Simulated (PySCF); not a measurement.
Gas-phase reaction: Si₂H₆ + 3 C₃H₆ (cyclic) + 4 CCl ⇌ 2 (CH₃)₂SiCl₂ + 3 C₃H₄ (allene)

Energies from PySCF, thermal terms from the rigid-rotor harmonic-oscillator model, ideal gas at 1 bar. † marks an energy on the PBE0/def2-TZVP geometry and frequencies; other levels use their own. 6-31G* has spherical d functions here. Open shells (unrestricted): CCl (multiplicity 2); the rest are closed-shell singlets. Spin-orbit splitting is ignored; it lowers the true energy and changes the entropy of CCl.

PBE0/def2-SVP† gives ΔH°(298 K) = -2296 kJ.

### Question
What do HF/6-31G*, PBE/def2-SVP, M06-2X/def2-TZVP† give?

### Answer
HF/6-31G*: -1975 kJ; PBE/def2-SVP: -2281 kJ; M06-2X/def2-TZVP†: -2332 kJ. For scale, ΔH°(298 K) is -2296 kJ at this level, -2332 kJ at ωB97M-V/def2-TZVP†, and runs from -2480 to -1975 kJ over the 18 levels computed.
